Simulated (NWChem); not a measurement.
|  | SMILES | formula | geometry optimised at |
|---|---|---|---|
| A | O[SiH]1C[SiH2]C1 | C2H8OSi2 | PBE0/def2-SVP |
| B | [O+]#[C-]->[Au][OH] | CHAuO2 | PBE-D3(BJ)/def2-SVP |
| C | Fc1cncnc1 | C4H3FN2 | B3LYP/6-31G* (spherical d) |
| D | F[Si](F)(Cl)[SeH] | SiHSeClF2 | PBE0/def2-SVP |

Q: Rank by static isotropic polarisability, lowest first, as NWChem gives it at B3LYP/def2-SVPD; def2 core potentials past Kr. Flexible species stand in one conformer each, which need not be the lowest.

A: B (52.4 bohr³), C (57.4 bohr³), D (64.8 bohr³), A (79.2 bohr³)
